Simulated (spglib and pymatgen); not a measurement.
Space group C2/m (No. 12); a = 7.279 Å, b = 3.913 Å, c = 10.730 Å, α = 90.00°, β = 93.67°, γ = 90.00°

```csv
atom,site,symmetry,x,y,z
Y,4i,m,0.1456,0.0000,0.1284
C,4i,m,0.4238,0.0000,0.0307
I,4i,m,0.1749,0.0000,0.6756
```

Task: Do the factor-group analysis of the Γ-point phonons.

Result: Point group 2/m, 6 atoms in the primitive cell, 18 modes. Γ = 6Ag + 3Bg + 3Au + 6Bu. Acoustic: Au + 2Bu. IR active: 2Au + 4Bu. Raman active: 6Ag + 3Bg. Silent: none. (Labels as in phonopy's character tables, standard setting.)

Structure: Materials Project mp-23062, relaxed with DFT. By spglib and pymatgen, symprec 0.01 Å.
